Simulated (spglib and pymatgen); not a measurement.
```
FeRe3
1.0
    5.40430     0.00000     0.00000
   -2.70215     4.68026     0.00000
    0.00000     0.00000     4.40422
Fe Re
2 6
Direct
  0.66667   0.33333   0.25000
  0.33333   0.66667   0.75000
  0.33396   0.16698   0.75000
  0.66604   0.83302   0.25000
  0.16698   0.33396   0.25000
  0.83302   0.66604   0.75000
  0.83302   0.16698   0.75000
  0.16698   0.83302   0.25000
```

### Question
Compute the reciprocal basis b1, b2, b3 (a_i·b_j = 2π δ_ij).

### Answer
rows in 1/Å:
```
1.1626  0.6712  0.0000
0.0000  1.3425  0.0000
0.0000  0.0000  1.4266
```

Zone volume 2.227 Å⁻³.

### Question
Reduce the Γ-centred 6×6×6 Monkhorst–Pack mesh by symmetry and time reversal: how many points are left?

### Answer
28 of 216.

Coordinates from mp-1184298 of the Materials Project (computed, not measured). By spglib and pymatgen, symprec 0.01 Å.
